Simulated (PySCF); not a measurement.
C4H5BO2. Atoms are numbered in the order given.

```xyz
12

C     -0.5176     2.5566     0.0000
C      0.6076     1.8016     0.0000
B      0.4807     0.2707     0.0000
O      1.4693    -0.6959     0.0000
C      0.5553    -1.8463     0.0000
C     -0.6743    -0.8821     0.0000
O     -1.8674    -1.0836     0.0000
H     -1.5150     2.0831     0.0000
H     -0.4971     3.6600     0.0000
H      1.5928     2.3024     0.0000
H      0.6872    -2.4711    -0.9096
H      0.6872    -2.4711     0.9096
```

Geometry optimised at PBE-D3(BJ)/def2-SVP. This is a generated structure with no PubChem entry under its InChIKey; it may be hypothetical. The values are those of a single conformer.

These are PySCF with PBE/pcSseg-1 values and carry that method's errors.

GIAO shieldings, no solvent; atoms alike by connectivity are averaged. δ = σ(ref) − σ: ¹³C against TMS (σ = 182.0 ppm); ¹¹B against BF3 (σ = 83.9 ppm); ¹⁷O against H2O (σ = 334.3 ppm); ¹H against TMS (σ = 31.49 ppm), references at their B3LYP-D3(BJ)/def2-TZVP geometries, non-relativistic.

| nucleus | atoms | count | δ (ppm) |
|---|---|---|---|
| ¹³C | C6 | 1 | 237.2 |
| ¹³C | C1 | 1 | 161.6 |
| ¹³C | C2 | 1 | 143.2 |
| ¹³C | C5 | 1 | 106.0 |
| ¹¹B | B3 | 1 | 32.9 |
| ¹⁷O | O7 | 1 | 817.5 |
| ¹⁷O | O4 | 1 | 266.8 |
| ¹H | H8, H9 | 2 | 7.30 |
| ¹H | H10 | 1 | 7.05 |
| ¹H | H11, H12 | 2 | 5.90 |
